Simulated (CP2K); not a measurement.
## A self-consistent single point of a (100) slab of AgCl (cut from a parent of space group no. 225; 4 atoms in the cell) with CP2K

Method: PBE, GPW, DZVP-MOLOPT-SR-GTH basis, GTH-PBE potentials (GTH_POTENTIALS) (CP2K).

This input was run:

```
&GLOBAL
  PROJECT scf
  RUN_TYPE ENERGY_FORCE
  PRINT_LEVEL MEDIUM
&END GLOBAL
&FORCE_EVAL
  METHOD Quickstep
  STRESS_TENSOR ANALYTICAL
  &DFT
    BASIS_SET_FILE_NAME BASIS_MOLOPT
    POTENTIAL_FILE_NAME GTH_POTENTIALS
    &QS
      METHOD GPW
      EPS_DEFAULT 1E-11
    &END QS
    &MGRID
      CUTOFF 500
      REL_CUTOFF 50
      NGRIDS 5
    &END MGRID
    &SCF
      SCF_GUESS ATOMIC
      EPS_SCF 1E-6
      MAX_SCF 100
      ADDED_MOS 7
      &DIAGONALIZATION
        ALGORITHM STANDARD
      &END DIAGONALIZATION
      &MIXING
        METHOD BROYDEN_MIXING
        ALPHA 0.4
        NBUFFER 12
        BETA 1
      &END MIXING
      &SMEAR ON
        METHOD FERMI_DIRAC
        ELECTRONIC_TEMPERATURE [K] 232.09
      &END SMEAR
    &END SCF
    &KPOINTS
      SCHEME MONKHORST-PACK 4 4 1
      GAMMA_CENTERED T
    &END KPOINTS
    &XC
      &XC_FUNCTIONAL PBE
      &END XC_FUNCTIONAL
    &END XC
    &PRINT
      &MO
        EIGENVALUES T
        OCCUPATION_NUMBERS T
        NDIGITS 8
        FILENAME mo
        &EACH
          QS_SCF 0
        &END EACH
        ADD_LAST NUMERIC
      &END MO
      &MULLIKEN ON
      &END MULLIKEN
    &END PRINT
  &END DFT
  &SUBSYS
    &CELL
      ABC 3.90482000 5.52224940 16.76119800
      ALPHA_BETA_GAMMA 90.00000000 90.00000000 135.00000000
      PERIODIC XYZ
    &END CELL
    &COORD
      Ag       0.00000000     0.00000000     9.76120212
      Ag       1.95241000     1.95241000     6.99999588
      Cl       0.00000000     0.00000000     6.99999588
      Cl       1.95241000     1.95241000     9.76120212
    &END COORD
    &KIND Ag
      BASIS_SET DZVP-MOLOPT-SR-GTH-q11
      POTENTIAL GTH-PBE-q11
    &END KIND
    &KIND Cl
      BASIS_SET DZVP-MOLOPT-SR-GTH-q7
      POTENTIAL GTH-PBE-q7
    &END KIND
  &END SUBSYS
  &PRINT
    &FORCES ON
    &END FORCES
    &STRESS_TENSOR ON
    &END STRESS_TENSOR
  &END PRINT
&END FORCE_EVAL
```

Output, abridged:

```
 GLOBAL| Method name                                                        CP2K
 GLOBAL| Project name                                                        scf
 GLOBAL| Run type                                                   ENERGY_FORCE

 CELL| Volume [angstrom^3]:                                           255.568365
 CELL| Vector a [angstrom]:       3.905     0.000     0.000   |a| =     3.904820
 CELL| Vector b [angstrom]:      -3.905     3.905     0.000   |b| =     5.522249
 CELL| Vector c [angstrom]:       0.000     0.000    16.761   |c| =    16.761198
 CELL| Angle (b,c), alpha [degree]:                                    90.000000
 CELL| Angle (a,c), beta  [degree]:                                    90.000000
 CELL| Angle (a,b), gamma [degree]:                                   135.000000
 CELL| Numerically orthorhombic:                                              NO
 CELL| Periodicity                                                           XYZ

 DFT| Spin restricted Kohn-Sham (RKS) calculation                            RKS
 DFT| Multiplicity                                                             1
 DFT| Number of spin states                                                    1
 DFT| Charge                                                                   0
 DFT| XC density smoothing                                                  NONE
 DFT| XC derivatives                                                          PW

 QS| Method:                                                                 GPW
 QS| Density plane wave grid type                        NON-SPHERICAL FULLSPACE
 QS| Number of grid levels:                                                    5
 QS| Density cutoff [a.u.]:                                                250.0
 QS| Multi grid cutoff [a.u.]: 1) grid level                               250.0
   [... lines left out ...]
 BRILLOUIN| Wavefunction type                                            COMPLEX
 BRILLOUIN| List of Kpoints [2 Pi/Bohr]                                       10
 BRILLOUIN| Number           Weight            X              Y              Z
 BRILLOUIN|     1           0.12500       -0.25000       -0.25000        0.00000
 BRILLOUIN|     2           0.12500       -0.25000        0.00000        0.00000
 BRILLOUIN|     3           0.12500       -0.25000        0.25000        0.00000
   [... 7 lines left out ...]
 *******************************************************************************

 Extrapolation method: initial_guess

 Re-scaling the density matrix to get the right number of electrons
                  # Electrons              Trace(P)               Scaling factor
                           36                36.000                        1.000

 Number of electrons:                                                         36
 Number of occupied orbitals:                                                 18
 Number of molecular orbitals:                                                25

 Number of orbital functions:                                                 76
 Number of independent orbital functions:                                     76
 SCF WAVEFUNCTION OPTIMIZATION

  Step     Update method      Time    Convergence         Total energy    Change
     1 NoMix/Diag. 0.40E+00      -     2.06570721      -104.0460949948 -1.04E+02
     2 Broy./Diag. 0.40E+00      -     0.04932945      -103.5992912294  4.47E-01
     3 Broy./Diag. 0.40E+00      -     0.04853774      -103.8841014757 -2.85E-01
     4 Broy./Diag. 0.40E+00      -     0.00372731      -104.0407731140 -1.57E-01
     5 Broy./Diag. 0.40E+00      -     0.00240563      -104.0442496556 -3.48E-03
     6 Broy./Diag. 0.40E+00      -     0.00126665      -104.0398305894  4.42E-03
     7 Broy./Diag. 0.40E+00      -     0.00054993      -104.0374585214  2.37E-03
   [... 11 lines left out ...]
    19 Broy./Diag. 0.40E+00      -     0.00001340      -104.0497126343  1.55E-05
    20 Broy./Diag. 0.40E+00      -     0.00000757      -104.0497342620 -2.16E-05
    21 Broy./Diag. 0.40E+00      -     0.00000361      -104.0497424066 -8.14E-06
    22 Broy./Diag. 0.40E+00      -     0.00000128      -104.0497406942  1.71E-06
    23 Broy./Diag. 0.40E+00      -     0.00000029      -104.0497412413 -5.47E-07
  *** SCF run converged in    23 steps ***

  Electronic density on regular grids:        -35.9999999998        0.0000000002
  Core density on regular grids:               35.9999999995       -0.0000000005
  Total charge density on r-space grids:       -0.0000000002
  Total charge density g-space grids:          -0.0000000002

  Overlap energy of the core charge distribution:               0.00000000001587
  Self energy of the core charge distribution:               -187.19409631276434
  Core Hamiltonian energy:                                     56.62433092895081
  Hartree energy:                                              44.00751269691153
  Exchange-correlation energy:                                -17.48748855438684
  Electronic entropic energy:                                  -0.00000000000004
  Fermi energy:                                                -0.06007317842144

  Total energy:                                              -104.04974124127303
  Total energy (extrapolated to T->0):                       -104.04974124127300

                     Mulliken Population Analysis

 #  Atom  Element  Kind  Atomic population                           Net charge
       1     Ag       1         10.654850                              0.345150
       2     Ag       1         10.654849                              0.345151
       3     Cl       2          7.345151                             -0.345151
       4     Cl       2          7.345150                             -0.345150
 # Total charge                             36.000000                 -0.000000

 ENERGY| Total FORCE_EVAL ( QS ) energy [hartree]           -104.049740778908813

 FORCES| Atomic forces [hartree/bohr]
 FORCES|   Atom     x               y               z               |f|
 FORCES|      1 -2.66039262E-11  2.66013117E-11 -1.78462502E-04   1.78462502E-04
 FORCES|      2  2.67980636E-11 -2.67099244E-11  1.78472437E-04   1.78472437E-04
 FORCES|      3 -3.19962782E-11  3.19885895E-11 -5.88828568E-03   5.88828568E-03
 FORCES|      4  3.19858841E-11 -3.19740708E-11  5.88821635E-03   5.88821635E-03
 FORCES| Sum     1.83743375E-13 -9.40939039E-14 -5.93994069E-08
 FORCES| Total atomic force                                       5.93994069E-08

 STRESS| Analytical stress tensor [bar]
 STRESS|                        x                   y                   z
 STRESS|      x       -1.70201834840E+03  -1.76833597080E-01   4.80565464589E-06
 STRESS|      y       -1.76833597080E-01  -1.70227683271E+03  -4.80728616737E-06
 STRESS|      z        4.80565464589E-06  -4.80728616737E-06   5.07222719102E+03
 STRESS| 1/3 Trace                                             5.55977336640E+02
```

The run converged in 23 iterations.

The starting cell has typed, rounded lattice constants, without a prior relaxation at this level. The slab is cut from that crystal, and its faces are unrelaxed. Its lattice was rescaled by up to half a per cent. Spin polarisation is off, though cut faces can carry moments; a gap of a slab can lie between surface states. Values carry the incompleteness of an atom-centred basis.

Cost on one core of a shared machine: roughly 70 s.
